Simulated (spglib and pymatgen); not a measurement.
KCaNd(PO$_{4}$)$_{2}$ structure problem

```cif
data_Ca3K3Nd3O24P6
_chemical_formula_sum 'K3 Ca3 Nd3 P6 O24'
_space_group_name_H-M_alt 'P64'
_space_group_IT_number 172
_space_group_name_Hall 'P 64'
_cell_length_a 7.09125
_cell_length_b 7.09125
_cell_length_c 12.90141
_cell_angle_alpha 90.000
_cell_angle_beta 90.000
_cell_angle_gamma 120.000
loop_
_atom_site_label
_atom_site_type_symbol
_atom_site_symmetry_multiplicity
_atom_site_Wyckoff_symbol
_atom_site_fract_x
_atom_site_fract_y
_atom_site_fract_z
_atom_site_occupancy
K1 K 3 a 0.00000 0.00000 0.24717 1
Ca1 Ca 3 b 0.50000 0.50000 0.16480 1
Nd1 Nd 3 b 0.50000 0.50000 0.66847 1
P1 P 3 b 0.50000 0.50000 0.41907 1
P2 P 3 b 0.50000 0.50000 0.91467 1
O1 O 6 c 0.13420 0.69720 0.01317 1
O2 O 6 c 0.43890 0.13550 0.17473 1
O3 O 6 c 0.69790 0.13430 0.32017 1
O4 O 6 c 0.13540 0.43940 0.15990 1
```

### Question
Which lines does a powder of this crystal give with Co Kα radiation (λ = 1.79026 Å)?

### Answer
Simulated powder pattern, Co Kα, λ = 1.79026 Å (kinematic, ideal powder, no thermal factors, no anomalous dispersion; the 30 strongest lines at most, above 1 %, up to 2θ = 90°):

| 2θ (°) | d (Å) | I/Imax (%) | hkl |
|---|---|---|---|
| 16.76 | 6.141 | 35 | (1 0 -1 0) |
| 18.58 | 5.545 | 49 | (1 0 -1 1) |
| 23.22 | 4.448 | 25 | (1 0 -1 2) |
| 24.03 | 4.300 | 9.8 | (0003) |
| 29.25 | 3.546 | 7.5 | (1 1 -2 0) |
| 29.44 | 3.523 | 11 | (1 0 -1 3) |
| 30.36 | 3.419 | 15 | (1 1 -2 1) |
| 33.90 | 3.071 | 100 | (2 0 -2 0) |
| 36.54 | 2.855 | 62 | (1 0 -1 4) |
| 38.20 | 2.736 | 5.7 | (1 1 -2 3) |
| 41.98 | 2.499 | 15 | (2 0 -2 3) |
| 44.07 | 2.386 | 15 | (1 1 -2 4) |
| 44.21 | 2.379 | 5.3 | (1 0 -1 5) |
| 46.14 | 2.284 | 10 | (2 1 -3 1)+(1 2 -3 1) |
| 48.39 | 2.184 | 22 | (2 1 -3 2)+(1 2 -3 2) |
| 49.20 | 2.150 | 6.1 | (0006) |
| 52.34 | 2.029 | 8.0 | (1 0 -1 6) |
| 54.61 | 1.951 | 14 | (3 0 -3 2) |
| 56.73 | 1.884 | 38 | (1 2 -3 4)+(2 1 -3 4) |
| 58.27 | 1.839 | 5.1 | (1 1 -2 6) |
| 60.65 | 1.773 | 15 | (2 2 -4 0) |
| 62.38 | 1.728 | 20 | (3 0 -3 4) |
| 65.85 | 1.647 | 5.5 | (1 3 -4 2)+(3 1 -4 2) |
| 70.04 | 1.560 | 5.4 | (1 0 -1 8) |
| 71.33 | 1.535 | 9.7 | (4 0 -4 0) |
| 72.93 | 1.506 | 13 | (1 3 -4 4)+(3 1 -4 4) |
| 75.15 | 1.468 | 4.8 | (1 1 -2 8) |
| 85.04 | 1.324 | 13 | (1 2 -3 8)+(2 1 -3 8) |
| 87.79 | 1.291 | 9.0 | (2 3 -5 4)+(3 2 -5 4) |
| 89.92 | 1.267 | 7.5 | (3 0 -3 8) |

Structure: Materials Project mp-676934, relaxed with DFT. (spglib and pymatgen; tolerance 0.01 Å.)
